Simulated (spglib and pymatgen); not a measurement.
## Cs$_{2}$BrCl$_{6}$F structure problem

An unreduced description of a crystal follows.

```yaml
crystal:
  lattice:
    - [10.45255, 5.22628, 5.22628]
    - [5.22628, 5.22628, 0.00000]
    - [0.00000, 10.45255, 0.00000]
  atoms:
    - { symbol: Br, position: [0.73670, 0.37582, 0.35932] }
    - { symbol: Cl, position: [0.21098, 0.42726, 0.59646] }
    - { symbol: Cl, position: [0.73670, 0.37582, 0.59646] }
    - { symbol: Cl, position: [0.73670, 0.37582, 0.12218] }
    - { symbol: Cl, position: [0.73670, 0.85010, 0.12218] }
    - { symbol: Cl, position: [0.73670, 0.90154, 0.59646] }
    - { symbol: Cl, position: [0.26242, 0.32438, 0.12218] }
    - { symbol: Cs, position: [0.23670, 0.87582, 0.10932] }
    - { symbol: Cs, position: [0.23670, 0.87582, 0.60932] }
    - { symbol: F, position: [0.73670, 0.37582, 0.85932] }
```

Task: Determine the space group and list the independent atoms.

Result: Cubic, point group m-3m, Pearson symbol cF40; the primitive cell holds 10 atoms. Sites, in one of the equivalent choices of origin:

Space group Fm-3m (No. 225); a = 10.453 Å, b = 10.453 Å, c = 10.453 Å, α = 90.00°, β = 90.00°, γ = 90.00°

```csv
atom,site,symmetry,x,y,z
Cs,8c,-43m,0.2500,0.2500,0.2500
Br,4a,m-3m,0.0000,0.0000,0.0000
Cl,24e,4m.m,0.0000,0.0000,0.2371
F,4b,m-3m,0.5000,0.5000,0.5000
```

Structure: Materials Project mp-989543, relaxed with DFT. By spglib and pymatgen, symprec 0.01 Å.
